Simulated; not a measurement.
A self-consistent single point of ZnSe (F-43m, 2 atoms in the cell) with the unnamed code.

Method of the run: PBE with spin-orbit coupling, PAW files (plane waves; the unnamed code).

```xyz
2
Lattice="0.0000 2.8324 2.8324 2.8324 0.0000 2.8324 2.8324 2.8324 0.0000" Properties=species:S:1:pos:R:3 pbc="T T T"
Zn     0.0000     0.0000     0.0000
Se     4.2487     4.2487     4.2487
```

Reference input (self-consistent single point, DFT, PBE, plane waves, PAW files): basis.ecutwfc = 420 eV; kpoints.mp_grid.grid = 5 5 5; hamiltonian.xc = pbe; hamiltonian.pseudopotentials = {kind: paw} (the program's default PAW files); scf.occupations.method = fixed. This run's input differs from it in these lines:

Input for the unnamed code:
```diff
@@ -15,3 +15,6 @@
   xc: pbe
-  pseudopotentials: { paw: { folder: ./paw }, kind: paw }
+  pseudopotentials: { paw: { folder: ./paw }, kind: paw_fr }
+magnetization:
+  noncollinear: true
+  spin_orbit: true
 scf:
```

Output, abridged:

```
SCF iter   1: F=—  HF=-8790.084424 eV  |F-HF|=—  |Δ(HF+E_count)|=         —  Δρ=6.21e-2  dr2=1.07e0  dr2_m=0.00e0 (ungated)  ethr=3.10e-3  |M|=0.00e0 ∫|m|=0.00e0 μB  |m|>n=0.0e0 m-floor=0.0e0 τ_xc=0.0e0  β_m=0.30  ⟨swp⟩=8.2  Hψ=2208  notcnv=0  defer=39
all-band conjugate gradients solve this SCF's bands
preconditioner: auto → none
   [... lines left out ...]
SCF iter   7: F=—  HF=-8789.748843 eV  |F-HF|=—  |Δ(HF+E_count)|=   7.98e-7  Δρ=1.40e-5  dr2=6.99e-8  dr2_m=0.00e0 (ungated)  ethr=3.57e-10  |M|=0.00e0 ∫|m|=0.00e0 μB  |m|>n=0.0e0 m-floor=0.0e0 τ_xc=0.0e0  β_m=0.73  ⟨swp⟩=10.8  Hψ=2542  notcnv=0
SCF iter   8: F=-8789.748843 eV  HF=-8789.748843 eV  |F-HF|=1.21e-9  |Δ(HF+E_count)|=   2.97e-9  Δρ=1.63e-6  dr2=9.88e-10  dr2_m=0.00e0 (ungated)  ethr=2.50e-10  |M|=0.00e0 ∫|m|=0.00e0 μB  |m|>n=0.0e0 m-floor=0.0e0 τ_xc=0.0e0  ⟨swp⟩=3.9  Hψ=1424  notcnv=0
SCF 1 converged in 8 iterations: F = -8789.748843 eV  dr2 = 9.88e-10
Magnetization: |M| = 0.0000 μB,  M = (+0.0000, +0.0000, +0.0000) μB
Absolute magnetization: 0.0000 μB (∫|m|)
  site 0: m = (+0.0000, +0.0000, +0.0000) μB, |m| = 0.0000 μB  (R = 1.01 Å)
  site 1: m = (+0.0000, +0.0000, +0.0000) μB, |m| = 0.0000 μB  (R = 1.01 Å)
Free energy (F): -8789.748843 eV
Internal energy: -8789.748843 eV  (E = F + TS)
E sigma→0 (E₀):  -8789.748843 eV
Fermi energy:    6.696749 eV
--- Forces (eV/Å), atoms counted from 1 ---
  atom   1  Zn    -0.00000000     0.00000000     0.00000000
  atom   2  Se     0.00000000     0.00000000     0.00000000
--- Stress (GPa, compression-positive) ---
        2.291866      -0.000000      -0.000000
       -0.000000       2.291866       0.000000
       -0.000000       0.000000       2.291866
  P = ⅓ Tr σ = 2.2919 GPa (22.919 kbar)
  The stress holds the Pulay correction. Without it, at fixed plane waves, as pw.x and ABINIT print it: P = 2.2167 GPa
```

The run converged in 8 iterations. Against the reference run the pressure stays at 2.29 GPa and the gap on the mesh goes from 1.286 to 1.161 eV.

The starting cell comes from a database of computed structures (which also holds hypothetical and non-ambient phases and stackings), without a prior relaxation at this level. The unnamed code's pressure includes its estimate of the finite-basis (Pulay) stress.
